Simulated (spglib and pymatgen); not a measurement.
**V5Si3 in I4/mcm**

Space group I4/mcm (No. 140); a = b = 9.3580 Å, c = 4.6993 Å, α = β = γ = 90.00°

| atom | site | symmetry | x | y | z |
|---|---|---|---|---|---|
| V | 16k | m.. | 0.0744 | 0.2247 | 0.0000 |
| V | 4b | -42m | 0.0000 | 0.5000 | 0.2500 |
| Si | 8h | m.2m | 0.3339 | 0.1661 | 0.0000 |
| Si | 4a | 422 | 0.0000 | 0.0000 | 0.2500 |

List all atoms of the conventional cell.

32 atoms, in fractional coordinates:

| atom | x | y | z |
|---|---|---|---|
| V | 0.0744 | 0.2247 | 0.0000 |
| V | 0.0744 | 0.7753 | 0.5000 |
| V | 0.2247 | 0.0744 | 0.5000 |
| V | 0.2247 | 0.9256 | 0.0000 |
| V | 0.2753 | 0.4256 | 0.0000 |
| V | 0.2753 | 0.5744 | 0.5000 |
| V | 0.4256 | 0.2753 | 0.5000 |
| V | 0.4256 | 0.7247 | 0.0000 |
| V | 0.5744 | 0.2753 | 0.0000 |
| V | 0.5744 | 0.7247 | 0.5000 |
| V | 0.7247 | 0.4256 | 0.5000 |
| V | 0.7247 | 0.5744 | 0.0000 |
| V | 0.7753 | 0.0744 | 0.0000 |
| V | 0.7753 | 0.9256 | 0.5000 |
| V | 0.9256 | 0.2247 | 0.5000 |
| V | 0.9256 | 0.7753 | 0.0000 |
| V | 0.0000 | 0.5000 | 0.2500 |
| V | 0.0000 | 0.5000 | 0.7500 |
| V | 0.5000 | 0.0000 | 0.2500 |
| V | 0.5000 | 0.0000 | 0.7500 |
| Si | 0.1661 | 0.3339 | 0.5000 |
| Si | 0.1661 | 0.6661 | 0.0000 |
| Si | 0.3339 | 0.1661 | 0.0000 |
| Si | 0.3339 | 0.8339 | 0.5000 |
| Si | 0.6661 | 0.1661 | 0.5000 |
| Si | 0.6661 | 0.8339 | 0.0000 |
| Si | 0.8339 | 0.3339 | 0.0000 |
| Si | 0.8339 | 0.6661 | 0.5000 |
| Si | 0.0000 | 0.0000 | 0.2500 |
| Si | 0.0000 | 0.0000 | 0.7500 |
| Si | 0.5000 | 0.5000 | 0.2500 |
| Si | 0.5000 | 0.5000 | 0.7500 |

The structure is the DFT-relaxed one (GGA, GGA+U or r2SCAN) of Materials Project entry mp-568671. By spglib and pymatgen, symprec 0.01 Å.
